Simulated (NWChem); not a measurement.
C2H6HfS; SMILES [CH3][Hf]([CH3])=[S]

Program: NWChem. Medium grid unless said otherwise, to which SCAN and Minnesota functionals are sensitive. Geometry: optimised at PBE0/def2-SVP. Not confirmed as a minimum by frequencies. def2 effective core potentials on Hf; no spin-orbit coupling. B3LYP is NWChem's, with the RPA form of VWN correlation. Total energies of different functionals are on different scales.

```
level                                 energy (Ha)  highest occupied level (eV)  orbital gap (eV)  dipole (D)
------------------------------------  -----------  ---------------------------  ----------------  ----------
B3LYP/def2-SVP                          -525.8974                          [?]               [?]         [?]
PBE/def2-SVP                            -525.5953                        -5.49              2.37        5.49
revPBE/def2-SVP                         -525.8203                        -5.45              2.41        5.59
M06-2X/def2-SVP                         -525.6990                        -7.61              5.50        6.17
LDA (Slater exchange, PW92)/def2-SVP    -523.6036                        -5.62              2.34        5.30
r2SCAN0/def2-SVP                        -525.7460                        -6.71              4.34        6.33
OLYP/def2-SVP                           -525.8847                        -5.32              2.32        5.61
```

**Question.** Some entries are withheld; supply them.

**Answer.** 
- B3LYP/def2-SVP, highest occupied level (eV): -6.30
- B3LYP/def2-SVP, orbital gap (eV): 3.52
- B3LYP/def2-SVP, dipole (D): 5.82
